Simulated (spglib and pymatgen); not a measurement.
```
K4MnO4
1.0
    6.23927     0.00000     0.00000
    2.48533     5.91780     0.00000
    2.99582     0.78555     8.85450
K Mn O
8 2 8
Direct
  0.96480   0.22260   0.62360
  0.03520   0.77740   0.37640
  0.41550   0.24400   0.84450
  0.58450   0.75600   0.15550
  0.22990   0.75120   0.96640
  0.77010   0.24880   0.03360
  0.48920   0.72140   0.56230
  0.51080   0.27860   0.43770
  0.84270   0.73390   0.75120
  0.15730   0.26610   0.24880
  0.70150   0.96010   0.62930
  0.29850   0.03990   0.37070
  0.86850   0.45620   0.34220
  0.13150   0.54380   0.65780
  0.67280   0.54640   0.80690
  0.32720   0.45360   0.19310
  0.82820   0.90460   0.88760
  0.17180   0.09540   0.11240
```

Task: Compute the reciprocal basis b1, b2, b3 (a_i·b_j = 2π δ_ij).

Result: rows in 1/Å:
```
 1.0070  -0.4229  -0.3032
 0.0000   1.0617  -0.0942
 0.0000   0.0000   0.7096
```

Zone volume 0.7587 Å⁻³.

Task: How many irreducible k-points remain of a Γ-centred 6×6×4 mesh, with time reversal?

Result: 76 of 144.

Structure: Materials Project mp-1211757, relaxed with DFT. By spglib and pymatgen, symprec 0.01 Å.
